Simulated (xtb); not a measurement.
Br3Si (SMILES Br[Si](Br)Br), doublet, from a rough starting geometry; GFN2-xTB run with xtb.

Input for xtb:
```
$ xtb mol.xyz --gfn 2 --uhf 1 --opt vtight --json

# file mol.xyz
4

Br     1.96399268    -0.67793695    -0.14863315
Si     0.00649661    -0.04787893     0.56870969
Br    -1.61668840    -1.36032939    -0.21160215
Br    -0.33214205     2.09039972    -0.12731102
```

It wrote (shortened):

```
   ID    Z sym.   atoms
    1   35 Br     1, 3, 4
    2   14 Si     2

           -------------------------------------------------
          |                Calculation Setup                |
           -------------------------------------------------

           -------------------------------------------------
          |                 G F N 2 - x T B                 |
           -------------------------------------------------

          ...................................................
          :                      SETUP                      :
          :.................................................:
          :  # basis functions                  40          :
          :  # atomic orbitals                  36          :
          :  # shells                           12          :
          :  # electrons                        25          :
          :  max. iterations                   250          :
          :  Hamiltonian                  GFN2-xTB          :
          :  restarted?                      false          :
          :  GBSA solvation                  false          :
          :  PC potential                    false          :
          :  electronic temp.          300.0000000     K    :
          :  accuracy                    1.0000000          :
          :  -> integral cutoff          0.2500000E+02      :
          :  -> integral neglect         0.1000000E-07      :
          :  -> SCF convergence          0.1000000E-05 Eh   :
          :  -> wf. convergence          0.1000000E-03 e    :
          :  Broyden damping             0.4000000          :
          :  net charge                          0          :
          :  unpaired electrons                  1          :
          ...................................................

 iter      E             dE          RMSdq      gap      omega  full diag
   1    -13.9463326 -0.139463E+02  0.903E+00    3.93       0.0  T
   2    -13.9758127 -0.294801E-01  0.611E+00    3.46       1.0  T
   3    -14.0444947 -0.686819E-01  0.371E+00    3.83       1.0  T
   4    -14.0573236 -0.128289E-01  0.197E+00    3.70       1.0  T
   5    -14.0649778 -0.765418E-02  0.125E+00    3.72       1.0  T
   6    -14.0674746 -0.249687E-02  0.496E-01    3.76       1.0  T
   7    -14.0676251 -0.150428E-03  0.383E-01    3.75       1.0  T
   8    -14.0680156 -0.390592E-03  0.121E-01    3.74       1.0  T
   9    -14.0680228 -0.714946E-05  0.697E-02    3.74       1.0  T
  10    -14.0680239 -0.114078E-05  0.604E-02    3.74       1.0  T
  11    -14.0680185  0.543328E-05  0.730E-02    3.74       1.0  T
  12    -14.0680313 -0.128310E-04  0.286E-02    3.74       1.8  T
  13    -14.0680326 -0.130535E-05  0.773E-03    3.74       6.5  T
  14    -14.0680328 -0.128171E-06  0.199E-03    3.74      25.2  T
  15    -14.0680328 -0.942965E-08  0.960E-04    3.74      52.1  T
  16    -14.0680328 -0.224909E-08  0.370E-04    3.74     135.2  T

   *** convergence criteria satisfied after 16 iterations ***

         :::::::::::::::::::::::::::::::::::::::::::::::::::::
         ::                     SUMMARY                     ::
         :::::::::::::::::::::::::::::::::::::::::::::::::::::
         :: total energy             -14.046161485235 Eh    ::
         :: gradient norm              0.025581771633 Eh/a0 ::
         :: HOMO-LUMO gap              3.744976579313 eV    ::
         ::.................................................::
         :: SCC energy               -14.068031834419 Eh    ::
         :: -> isotropic ES            0.023923574056 Eh    ::
         :: -> anisotropic ES          0.006568057068 Eh    ::
         :: -> anisotropic XC         -0.008463063825 Eh    ::
         :: -> dispersion             -0.005224536562 Eh    ::
         :: repulsion energy           0.021870349184 Eh    ::
         :: add. restraining           0.000000000000 Eh    ::
         :: total charge               0.000000000000 e     ::
[...]
 * total energy  :   -14.0461615 Eh     change       -0.2227374E-09 Eh
 * total energy  :   -14.0468705 Eh     change       -0.7089837E-03 Eh
 * total energy  :   -14.0473829 Eh     change       -0.5123953E-03 Eh
 * total energy  :   -14.0475034 Eh     change       -0.1205153E-03 Eh
 * total energy  :   -14.0475726 Eh     change       -0.6923170E-04 Eh
 * total energy  :   -14.0475728 Eh     change       -0.1981338E-06 Eh
 * total energy  :   -14.0475739 Eh     change       -0.1099304E-05 Eh
 * total energy  :   -14.0475739 Eh     change        0.7400830E-08 Eh
 * total energy  :   -14.0475739 Eh     change       -0.3555089E-07 Eh
   *** GEOMETRY OPTIMIZATION CONVERGED AFTER 9 ITERATIONS ***
         :: total energy             -14.047573937187 Eh    ::
[...]
         1        2.0000           -0.8926097             -24.2891
         2        2.0000           -0.8656107             -23.5545
         3        2.0000           -0.8656060             -23.5543
         4        2.0000           -0.6608105             -17.9816
         5        2.0000           -0.4933677             -13.4252
         6        2.0000           -0.4933634             -13.4251
         7        2.0000           -0.4709450             -12.8151
         8        2.0000           -0.4588435             -12.4858
         9        2.0000           -0.4588418             -12.4857
        10        2.0000           -0.4521281             -12.3030
        11        2.0000           -0.4521253             -12.3030
        12        2.0000           -0.4491068             -12.2208
        13        1.0000           -0.3815735             -10.3831 (HOMO)
        14                         -0.2408245              -6.5532 (LUMO)
        15                         -0.2408170              -6.5530
        16                         -0.2191839              -5.9643
        17                         -0.0816677              -2.2223
        18                         -0.0816630              -2.2222
        19                         -0.0734366              -1.9983
        20                         -0.0317941              -0.8652
        21                         -0.0317913              -0.8651
        22                          0.0027431               0.0746
        23                          0.0044583               0.1213
        24                          0.0044638               0.1215
       ...                                ...                  ...
        36                          0.9940562              27.0496
      -------------------------------------------------------------
                  HL-Gap            0.1407490 Eh            3.8300 eV
             Fermi-level           -0.3632696 Eh           -9.8851 eV

     #   Z          covCN         q      C6AA      α(0)
     1  35 Br       0.868    -0.174   189.699    22.207
     2  14 Si       2.480     0.522   174.721    28.931
     3  35 Br       0.868    -0.174   189.699    22.207
     4  35 Br       0.868    -0.174   189.698    22.207

 Mol. C6AA /au·bohr⁶  :       2934.091236
 Mol. C8AA /au·bohr⁸  :     191199.790182
 Mol. α(0) /au        :         95.550966

Wiberg/Mayer (AO) data.
largest (>0.10) Wiberg bond orders for each atom

 ---------------------------------------------------------------------------
     #   Z sym  total        # sym  WBO       # sym  WBO       # sym  WBO
 ---------------------------------------------------------------------------
     1  35 Br   1.317 --     2 Si   1.145
     2  14 Si   3.434 --     4 Br   1.145     3 Br   1.145     1 Br   1.145
     3  35 Br   1.317 --     2 Si   1.145
     4  35 Br   1.318 --     2 Si   1.145
 ---------------------------------------------------------------------------

Topologies differ in total number of bonds
Writing topology from bond orders to xtbtopo.mol

molecular dipole:
                 x           y           z       tot (Debye)
 q only:       -0.010      -0.018       0.792
   full:       -0.011      -0.021       0.931       2.368
molecular quadrupole (traceless):
                xx          xy          yy          xz          yz          zz
 q only:       -2.371       0.001      -2.367      -0.073      -0.159       4.738
  q+dip:       -4.866       0.004      -4.860      -0.162      -0.328       9.726
   full:       -4.530       0.003      -4.524      -0.150      -0.305       9.054

optimized geometry written to: xtbopt.xyz

           -------------------------------------------------
          | TOTAL ENERGY              -14.047573937187 Eh   |
          | GRADIENT NORM               0.000019610665 Eh/α |
          | HOMO-LUMO GAP               3.829974528093 eV   |
           -------------------------------------------------

normal termination of xtb
```
